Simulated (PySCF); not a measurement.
Gas-phase reaction: 2 SnF4 + SnH3Cl + 2 Cl → 3 SnHCl + 4 F2

Computed with PySCF and rigid-rotor harmonic-oscillator thermochemistry at 1 bar. † marks an energy on the PBE0/def2-TZVP geometry and frequencies; other levels use their own. MP2 freezes the core. Open shells (unrestricted): Cl (multiplicity 2); the rest are closed-shell singlets. Spin-orbit splitting is ignored; it lowers the true energy and changes the entropy of Cl. Sn: scalar-relativistic def2 core potential, no spin-orbit coupling. SnH3Cl, SnHCl: computed as isolated molecules; such fragments, hydroxides, amides, oligomers or adducts are transient or little studied in the gas. MP2 isn't extrapolated to the basis-set limit.

```csv
level,"ΔH°(298 K), kJ"
MP2/def2-TZVPP†,2067
PBE/def2-SVP,___
PBE0/def2-QZVP†,___
r2SCAN/def2-TZVP†,1955
ωB97M-V/def2-TZVP†,1946
```

Problem. Fill in the missing entries.

Solution. 
- PBE/def2-SVP, ΔH°(298 K), kJ: 1670
- PBE0/def2-QZVP†, ΔH°(298 K), kJ: 1948
